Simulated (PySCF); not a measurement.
Gas-phase reaction: CH3OCH3 + C2H2 (acetylene) = C2H6 + CH2CO (ketene)

Method: PySCF energies plus ideal-gas RRHO corrections (1 bar). Table values come from the NASA 1993 polynomials. † marks an energy on the PBE0/def2-TZVP geometry and frequencies; other levels use their own. MP2 freezes the core. All species are closed-shell singlets. MP2 isn't extrapolated to the basis-set limit. The table's entry may be an old estimate for CH2CO (ketene) (not checked at source).

| level | ΔH°(298 K), kJ |
|---|---|
| table | -175.6 |
| MP2/def2-SVP† | -201.3 |
| PBE/def2-SVP | -223.6 |
| r2SCAN/def2-TZVP† | ? |
| LDA/def2-TZVP† | -213.5 |
| ωB97M-V/def2-TZVP† | ? |
| ωB97X-V/def2-TZVP† | ? |

Q: What belongs in the gaps?

A: 
- r2SCAN/def2-TZVP†, ΔH°(298 K), kJ: -213.2
- ωB97M-V/def2-TZVP†, ΔH°(298 K), kJ: -192.3
- ωB97X-V/def2-TZVP†, ΔH°(298 K), kJ: -195.3
